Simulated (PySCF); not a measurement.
Gas-phase reaction: 2 HCOOH + CH3OH → 5 O + C3H8

Energies from PySCF (xtb for GFN2), thermal terms from the rigid-rotor harmonic-oscillator model, ideal gas at 1 bar. Table values come from the NASA 1993 polynomials. † marks an energy on the PBE0/def2-TZVP geometry and frequencies; other levels use their own. CCSD(T) freezes the core. Open shells (unrestricted): O (multiplicity 3); the rest are closed-shell singlets. GFN2 has no spin-polarisation term. Spin-orbit splitting is ignored; it lowers the true energy and changes the entropy of O. CCSD(T) isn't extrapolated to the basis-set limit.

```json
[
 {"level": "table", "ΔH°(298 K), kJ": "2099.3"},
 {"level": "BLYP/def2-TZVP†", "ΔH°(298 K), kJ": "___"},
 {"level": "CCSD(T)/def2-TZVPP†", "ΔH°(298 K), kJ": "___"},
 {"level": "GFN2-xTB", "ΔH°(298 K), kJ": "3799.4"},
 {"level": "HF/def2-TZVP†", "ΔH°(298 K), kJ": "1032.8"},
 {"level": "PBE0/def2-TZVP", "ΔH°(298 K), kJ": "2060.4"},
 {"level": "r2SCAN/def2-TZVP†", "ΔH°(298 K), kJ": "___"},
 {"level": "LDA/def2-TZVP†", "ΔH°(298 K), kJ": "2689.1"},
 {"level": "ωB97M-V/def2-TZVP†", "ΔH°(298 K), kJ": "___"},
 {"level": "ωB97X-V/def2-TZVP†", "ΔH°(298 K), kJ": "2081.2"}
]
```

**Question.** Complete the blanks.

**Answer.** 
- BLYP/def2-TZVP†, ΔH°(298 K), kJ: 2170.5
- CCSD(T)/def2-TZVPP†, ΔH°(298 K), kJ: 2000.4
- r2SCAN/def2-TZVP†, ΔH°(298 K), kJ: 2099.8
- ωB97M-V/def2-TZVP†, ΔH°(298 K), kJ: 2093.7
